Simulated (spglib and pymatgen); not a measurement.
A powder of K$_{2}$RbTbV$_{2}$O$_{8}$ is trigonal.

Simulated powder pattern, Cu Kα, λ = 1.54184 Å (kinematic, ideal powder, no thermal factors, no anomalous dispersion; the 18 strongest lines at most, above 1 %, up to 2θ = 90°):

| 2θ (°) | I/Imax (%) |
|---|---|
| 11.33 | 19 |
| 16.93 | 36 |
| 20.42 | 23 |
| 28.51 | 100 |
| 29.55 | 89 |
| 37.62 | 8.5 |
| 41.52 | 49 |
| 45.85 | 8.2 |
| 49.83 | 6.9 |
| 51.78 | 36 |
| 52.42 | 17 |
| 56.06 | 23 |
| 61.33 | 16 |
| 68.99 | 16 |
| 72.65 | 10 |
| 76.79 | 7.1 |
| 84.35 | 9.5 |
| 84.86 | 8.0 |

Task: What lattice and cell parameters give these lines?

Result: Centring P, a = 6.046 Å, b = 6.046 Å, c = 7.813 Å, α = 90.00°, β = 90.00°, γ = 120.00°. Lines: 11.33° (0001), 16.93° (1 0 -1 0), 20.42° (1 0 -1 1)+(0 1 -1 1), 28.51° (0 1 -1 2)+(1 0 -1 2), 29.55° (1 1 -2 0), 37.62° (1 1 -2 2), 41.52° (2 0 -2 2)+(0 2 -2 2), 45.85° (2 1 -3 0), 49.83° (1 0 -1 4)+(0 1 -1 4), 51.78° (1 2 -3 2)+(2 1 -3 2), 52.42° (3 0 -3 0), 56.06° (1 1 -2 4), 61.33° (2 2 -4 0), 68.99° (3 1 -4 2)+(1 3 -4 2), 72.65° (3 0 -3 4)+(0 3 -3 4), 76.79° (0 4 -4 2)+(4 0 -4 2), 84.35° (2 3 -5 2)+(3 2 -5 2), 84.86° (4 1 -5 0). The structure behind the pattern has space group P-3m1 (No. 164); the lines alone need not fix it.

The structure is the DFT-relaxed one (GGA, GGA+U or r2SCAN) of Materials Project entry mp-19428. By spglib and pymatgen, symprec 0.01 Å.
